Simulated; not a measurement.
Time series of an NVE run of Ti (hcp), cell Ti48, begun in the crystal structure [in the run: it stayed crystalline; density 4.53 g/cm³]. All values below come from PBE (plane waves, PAW). Free energies are counted from the first row's. On the run's last frame a denser k-mesh moved the forces by 0.029 eV/Å rms, the static pressure by 0.03 GPa and the free energy by -1 meV/atom, which is about how far such values are converged.

```tsv
t (fs)	F − F0 (eV)	E_kin (eV)	P (GPa)
0.0	0.000	1.719	-0.16
117.0	0.054	1.665	-0.07
234.0	-0.238	1.956	-0.17
351.0	-0.292	2.011	-0.17
468.0	-0.209	1.927	-0.17
585.0	-0.078	1.796	-0.19
702.0	-0.166	1.884	-0.16
819.0	0.029	1.691	0.01
936.0	-0.344	2.062	-0.23
1053.0	0.156	1.563	-0.18
1170.0	0.094	1.625	-0.06
1287.0	-0.074	1.793	-0.21
1404.0	-0.145	1.863	-0.10
1521.0	-0.065	1.784	-0.19
1638.0	0.102	1.618	-0.11
1755.0	-0.214	1.933	-0.20
1872.0	-0.114	1.833	-0.14
1989.0	-0.347	2.065	-0.18
2106.0	-0.027	1.746	-0.14
2223.0	-0.050	1.768	-0.12
2340.0	0.235	1.485	-0.12
2457.0	0.038	1.681	-0.18
2574.0	-0.107	1.826	-0.07
2691.0	0.124	1.595	-0.12
2808.0	0.041	1.679	-0.13
2925.0	-0.312	2.031	-0.25
3042.0	-0.129	1.848	-0.15
3159.0	0.020	1.700	-0.10
3276.0	-0.188	1.907	-0.18
3393.0	-0.210	1.928	-0.12
3510.0	-0.018	1.737	-0.20
3627.0	-0.177	1.896	-0.13
3744.0	-0.157	1.875	-0.20
3861.0	-0.019	1.738	-0.16
3978.0	-0.084	1.803	-0.09
4095.0	0.055	1.664	-0.16
4212.0	-0.082	1.801	-0.19
4329.0	-0.172	1.891	-0.20
4446.0	-0.351	2.069	-0.22
4563.0	-0.308	2.027	-0.31
4680.0	0.162	1.558	-0.14
4797.0	-0.126	1.845	-0.14
4914.0	-0.141	1.859	-0.21
5031.0	-0.011	1.730	-0.03
5148.0	-0.071	1.790	-0.15
5265.0	-0.098	1.817	-0.06
5382.0	-0.219	1.938	-0.20
5499.0	-0.150	1.869	-0.11
5616.0	0.139	1.581	0.00
5733.0	-0.012	1.731	-0.10
5850.0	-0.115	1.834	-0.16
5967.0	0.084	1.636	-0.14
6084.0	-0.070	1.789	-0.08
6201.0	-0.334	2.052	-0.19
6318.0	0.020	1.700	-0.14
6435.0	-0.266	1.985	-0.14
6552.0	-0.212	1.931	-0.15
6669.0	-0.147	1.866	-0.19
6786.0	-0.054	1.773	-0.09
6903.0	0.016	1.703	-0.08
7020.0	-0.402	2.120	-0.22
7137.0	0.213	1.507	-0.04
7254.0	-0.267	1.985	-0.20
7371.0	-0.163	1.881	-0.20
7488.0	-0.168	1.886	-0.08
7605.0	-0.089	1.808	-0.10
7722.0	-0.185	1.904	-0.08
7839.0	-0.408	2.126	-0.14
7956.0	0.010	1.710	-0.13
```

Estimate the mean temperature and pressure of the run and judge its energy conservation.

With 3N − 3 = 141 degrees of freedom, T = 2⟨E_kin⟩/((3N − 3)k_B) = 297 K over all steps; mean pressure -0.14 ± 0.01 GPa; F + E_kin drifts by 0.00 meV/atom per ps, negligible against the kinetic energy of 38 meV/atom.
